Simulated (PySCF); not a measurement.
Gas-phase reaction: GeHCl + GeHCl3 → GeH2Cl2 + GeCl2

Computed with PySCF and rigid-rotor harmonic-oscillator thermochemistry at 1 bar. † marks an energy on the PBE0/def2-TZVP geometry and frequencies; other levels use their own. MP2 freezes the core. 6-31G* has spherical d functions here. All species are closed-shell singlets. B3LYP is the form with VWN-RPA correlation. Ge: all electrons, no relativistic terms. GeHCl: computed as isolated molecules; such fragments, hydroxides, amides, oligomers or adducts are transient or little studied in the gas. MP2 isn't extrapolated to the basis-set limit; its ΔH°(298 K) is -60.3 kJ in def2-SVP and -65.5 kJ in def2-TZVPP. The harmonic model lacks anharmonicity and excited electronic states, which grow with temperature; levels with a mode under 35 cm⁻¹ are left out.

```tsv
level	ΔE electronic, kJ	ΔH°(298 K), kJ	ΔS°(298 K), J/K	ΔG°(2000 K), kJ
B3LYP/6-31G*	-78	-75	2	-76
B3LYP/def2-TZVP†	-77	-74	2	-74
BLYP/def2-TZVP†	-81	-78	2	-78
M06-2X/def2-TZVP†	-66	-63	2	-63
MP2/def2-SVP†	-64	-60	2	-61
```
ΔH° is lowest at BLYP/def2-TZVP† and highest at MP2/def2-SVP†. No reference value is set beside these.
